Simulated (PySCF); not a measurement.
Gas-phase reaction: 2 SiCl3NH2 + H3SiNH2 + 2 c-Si3H6 = 6 SiH2Cl + 3 HSiNH2

Method: PySCF energies plus ideal-gas RRHO corrections (1 bar). † marks an energy on the PBE0/def2-TZVP geometry and frequencies; other levels use their own. CCSD(T) freezes the core. 6-31G* has spherical d functions here. Open shells (unrestricted): SiH2Cl (multiplicity 2); the rest are closed-shell singlets. B3LYP is the form with VWN-RPA correlation. SiCl3NH2, H3SiNH2, c-Si3H6, SiH2Cl, HSiNH2: computed as isolated molecules; such fragments, hydroxides, amides, oligomers or adducts are transient or little studied in the gas. CCSD(T) isn't extrapolated to the basis-set limit; its ΔH°(298 K) is 1123.0 kJ in def2-SVP and 1191.2 kJ in def2-TZVPP. The harmonic model lacks anharmonicity and excited electronic states, which grow with temperature; levels with a mode under 35 cm⁻¹ are left out. Internal rotation in SiCl3NH2, H3SiNH2, HSiNH2 is treated as a harmonic vibration of one conformer, which makes the entropy rough.

ΔH° and ΔS° at 298 K: B3LYP/6-31G* 1062 kJ, 722 J/K; CCSD(T)/def2-TZVPP† 1191 kJ, 710 J/K; HF/def2-TZVP† 866 kJ, 710 J/K; M06-2X/def2-TZVP† 1149 kJ, 710 J/K.

With the heat capacities included, give log10 K (1 bar) at 500, 600, 800, 1000, 2000 K from B3LYP/6-31G*, CCSD(T)/def2-TZVPP†, HF/def2-TZVP†, M06-2X/def2-TZVP†.


```csv
T (K),B3LYP/6-31G*,CCSD(T)/def2-TZVPP†,HF/def2-TZVP†,M06-2X/def2-TZVP†
500,-73.5,-87.7,-53.8,-83.3
600,-55.3,-67.2,-39.0,-63.5
800,-32.7,-41.8,-20.6,-39.1
1000,-19.3,-26.8,-9.8,-24.6
2000,6.6,2.5,11.0,3.6
```
